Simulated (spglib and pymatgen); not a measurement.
## ScSi3Ni: one structure

Space group Cmmm (No. 65); a = 3.8314 Å, b = 20.6109 Å, c = 3.8263 Å, α = β = γ = 90.00°

| atom | site | symmetry | x | y | z |
|---|---|---|---|---|---|
| Sc | 4i | m2m | 0.0000 | 0.1691 | 0.0000 |
| Si | 4j | m2m | 0.5000 | 0.2180 | 0.5000 |
| Si | 4i | m2m | 0.0000 | 0.4431 | 0.0000 |
| Si | 4j | m2m | 0.5000 | 0.4429 | 0.5000 |
| Ni | 4j | m2m | 0.5000 | 0.1121 | 0.5000 |

Task: List the spots of the zero-order Laue zone for the beam along [210].

Result: one of each Friedel pair, out to 0.78 1/Å (kinematic intensities, thin crystal, no double diffraction; above 0.5 % of the strongest):

```tsv
hkl	g (1/Å)	d (Å)	I (%)
001	0.261	3.826	8.7
002	0.523	1.913	100
2 -4 0	0.557	1.796	3.2
2 -4 2	0.764	1.309	2.0
2 -4 -2	0.764	1.309	2.0
003	0.784	1.275	1.4
```

Coordinates from mp-3129 of the Materials Project (computed, not measured). By spglib and pymatgen, symprec 0.01 Å.
